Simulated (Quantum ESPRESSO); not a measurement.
Quantum ESPRESSO 7.5, DFT, PBE, plane waves, PseudoDojo 0.5 standard norm-conserving PBE (local tails restored to the Coulomb form): a series of growing systems, each on 32 ranks. The k mesh and basis are held over the series and aren't claimed converged, least of all for the small cells.

* **task**: scf
* **k mesh**: gamma
* **ecutwfc**: 36 Ry
* **ecutrho**: 144 Ry
* **occupations**: fixed
* **tprnfor**: true
* **tstress**: false
* **k-point pools (-nk)**: 1
* **diagonalization**: david (default)
* **mixing_mode**: plain (default)
* **mixing_beta**: 0.7 (default)
* **mixing_ndim**: 8 (default)

Hardware: AMD EPYC (Zen 5), 96 cores on 1 socket, no SMT, 12 L3 cache groups.

Times are wall-clock medians of two to five runs, from launch to exit, with nothing else on the machine. Unless noted, each process is bound to its own block of adjacent cores. Build: conda-forge: Open MPI 5.0, OpenMP, OpenBLAS 0.3.34 (pthreads), FFTW, ScaLAPACK, ELPA. Other compilers and libraries give other times. Scratch files lie in a memory file system.

Measured:

```
system                                                    conv_thr  bands  electrons  G-vectors of the density  SCF iterations  wall time  peak memory
------------------------------------------------------  ----------  -----  ---------  ------------------------  --------------  ---------  -----------
diamond-structure Si, atoms displaced (Si32), 32 atoms  3.2e-08 Ry     64        128                     63032              12      1.5 s     0.67 GiB
diamond-structure Si, atoms displaced (Si64), 64 atoms  6.4e-08 Ry    128        256                    125996              12      3.3 s      1.2 GiB
diamond-structure Si, atoms displaced (Si96), 96 atoms  9.6e-08 Ry    192        384                    189203              15      6.7 s      2.2 GiB
```

Still to run:

| system | conv_thr | bands | electrons | G-vectors of the density |
|---|---|---|---|---|
| diamond-structure Si, atoms displaced (Si144), 144 atoms | 1.44e-07 Ry | 288 | 576 | 283846 |
| diamond-structure Si, atoms displaced (Si216), 216 atoms | 2.16e-07 Ry | 432 | 864 | 425569 |

Question: Extrapolate to the larger systems: what do they cost?

Answer: The two largest measured give a power of ln(6.7/3.3) / ln(96/64) = 1.75 in the count of atoms; the table sets what it predicts beside the runs.

```
system                                                    time by that power  SCF iterations  wall time  peak memory
--------------------------------------------------------  ------------------  --------------  ---------  -----------
diamond-structure Si, atoms displaced (Si144), 144 atoms                14 s              16       17 s      3.5 GiB
diamond-structure Si, atoms displaced (Si216), 216 atoms                28 s              17       42 s      8.3 GiB
```

From the smallest system to the largest the time grows as the power 1.7 of the count of atoms; from step to step the powers are 1.1, 1.7, 2.3, 2.2. In the smallest, launch, exit and the like take 0.58 s of the 1.5 s. The largest part is start and exit outside the program's clock (39 %) in the smallest system and non-local projectors (h_psi:calbec, add_vuspsi, s_psi) (38 %) in the largest.
